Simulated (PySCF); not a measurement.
Gas-phase reaction: 3 ZrOCl2 + O3 = 3 ZrO2 + 6 Cl

Computed with PySCF (xtb for GFN2) and rigid-rotor harmonic-oscillator thermochemistry at 1 bar. † marks an energy on the PBE0/def2-TZVP geometry and frequencies; other levels use their own. Open shells (unrestricted): Cl (multiplicity 2); the rest are closed-shell singlets. GFN2 has no spin-polarisation term. Spin-orbit splitting is ignored; it lowers the true energy and changes the entropy of Cl. Zr: scalar-relativistic def2 core potential, no spin-orbit coupling. ZrOCl2: computed as isolated molecules; such fragments, hydroxides, amides, oligomers or adducts are transient or little studied in the gas. Strong static correlation: O3.

LDA/def2-TZVP† gives ΔH°(298 K) = 1886 kJ.

Task: What do PBE0/def2-SVP†, PBE/def2-TZVP†, GFN2-xTB give?

Result: PBE0/def2-SVP†: 1640 kJ; PBE/def2-TZVP†: 1627 kJ; GFN2-xTB: 2103 kJ. For scale, ΔH°(298 K) is 1886 kJ at this level, 1635 kJ at ωB97M-V/def2-TZVP†, and runs from 1218 to 2103 kJ over the 18 levels computed.
